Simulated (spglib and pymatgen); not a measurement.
**La2Ga10Ni: one structure**

A powder of La$_{2}$Ga$_{10}$Ni is tetragonal.

Simulated powder pattern, Cu Kα, λ = 1.54184 Å (kinematic, ideal powder, no thermal factors, no anomalous dispersion; the 18 strongest lines at most, above 1 %, up to 2θ = 90°):

```csv
2θ (°),I/Imax (%)
29.55,13
31.33,77
31.86,88
35.41,51
39.93,11
41.09,100
43.07,15
45.17,38
49.60,25
52.56,35
57.31,13
59.51,33
61.04,10
66.31,20
69.10,18
71.20,13
77.74,14
86.19,19
```

Q: What lattice and cell parameters give these lines?

A: Centring I, a = 4.3933 Å, b = 4.3933 Å, c = 26.3027 Å, α = 90.00°, β = 90.00°, γ = 90.00°. Lines: 29.55° (112), 31.33° (107), 31.86° (114), 35.41° (116), 39.93° (118), 41.09° (200), 43.07° (1 0 11), 45.17° (1 1 10), 49.60° (1 0 13), 52.56° (217), 57.31° (1 1 14), 59.51° (220), 61.04° (2 1 11), 66.31° (2 1 13), 69.10° (314), 71.20° (316), 77.74° (3 1 10), 86.19° (2 0 20). The structure behind the pattern has space group I4/mmm (No. 139); the lines alone need not fix it.

Structure: Materials Project mp-1104497, relaxed with DFT. By spglib and pymatgen, symprec 0.01 Å.
